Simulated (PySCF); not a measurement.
Bonds broken one at a time in the series Al Br-H. Gas-phase values, no solvent. Strings in code marks are SMILES.

Level of theory: PBE-D3(BJ)/def2-TZVP // r2SCAN-D4/def2-TZVP (PySCF 2.14.0). 

```
species                                dipole moment (D)
-------------------------------------  -----------------
whole molecule (`[Br][Al]([Br])[Br]`)               0.00
radical fragment (`[Br][Al][Br]`)                    ___
whole molecule (`[Br][AlH][Br]`)                    0.78
radical fragment (`[AlH][Br]`)                      1.34
whole molecule (`[Br][AlH2]`)                       1.07
radical fragment (`[AlH2]`)                         0.39
whole molecule (`[AlH3]`)                           0.00
```

Q: Fill in the missing entries.

A: 
- radical fragment (`[Br][Al][Br]`), dipole moment (D): 1.18
